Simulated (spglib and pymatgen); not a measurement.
Y2SnAu2 in P4₂/mnm

Space group P4₂/mnm (No. 136); a = 7.955 Å, b = 7.955 Å, c = 7.585 Å, α = 90.00°, β = 90.00°, γ = 90.00°

| atom | site | symmetry | x | y | z |
|---|---|---|---|---|---|
| Y | 4f | m.2m | 0.3424 | 0.3424 | 0.0000 |
| Y | 4g | m.2m | 0.3159 | 0.3159 | 0.5000 |
| Sn | 4d | -4.. | 0.0000 | 0.5000 | 0.2500 |
| Au | 8j | ..m | 0.1275 | 0.1275 | 0.2220 |

### Question
List all atoms of the conventional cell.

### Answer
20 atoms, in fractional coordinates:

```json
[
 {"atom": "Y", "x": "0.1576", "y": "0.8424", "z": "0.5000"},
 {"atom": "Y", "x": "0.3424", "y": "0.3424", "z": "0.0000"},
 {"atom": "Y", "x": "0.6576", "y": "0.6576", "z": "0.0000"},
 {"atom": "Y", "x": "0.8424", "y": "0.1576", "z": "0.5000"},
 {"atom": "Y", "x": "0.1841", "y": "0.8159", "z": "0.0000"},
 {"atom": "Y", "x": "0.3159", "y": "0.3159", "z": "0.5000"},
 {"atom": "Y", "x": "0.6841", "y": "0.6841", "z": "0.5000"},
 {"atom": "Y", "x": "0.8159", "y": "0.1841", "z": "0.0000"},
 {"atom": "Sn", "x": "0.0000", "y": "0.5000", "z": "0.2500"},
 {"atom": "Sn", "x": "0.0000", "y": "0.5000", "z": "0.7500"},
 {"atom": "Sn", "x": "0.5000", "y": "0.0000", "z": "0.2500"},
 {"atom": "Sn", "x": "0.5000", "y": "0.0000", "z": "0.7500"},
 {"atom": "Au", "x": "0.1275", "y": "0.1275", "z": "0.2220"},
 {"atom": "Au", "x": "0.1275", "y": "0.1275", "z": "0.7780"},
 {"atom": "Au", "x": "0.3725", "y": "0.6275", "z": "0.2780"},
 {"atom": "Au", "x": "0.3725", "y": "0.6275", "z": "0.7220"},
 {"atom": "Au", "x": "0.6275", "y": "0.3725", "z": "0.2780"},
 {"atom": "Au", "x": "0.6275", "y": "0.3725", "z": "0.7220"},
 {"atom": "Au", "x": "0.8725", "y": "0.8725", "z": "0.2220"},
 {"atom": "Au", "x": "0.8725", "y": "0.8725", "z": "0.7780"}
]
```

Coordinates from mp-1105850 of the Materials Project (computed, not measured). Worked out with spglib and pymatgen to 0.01 Å.
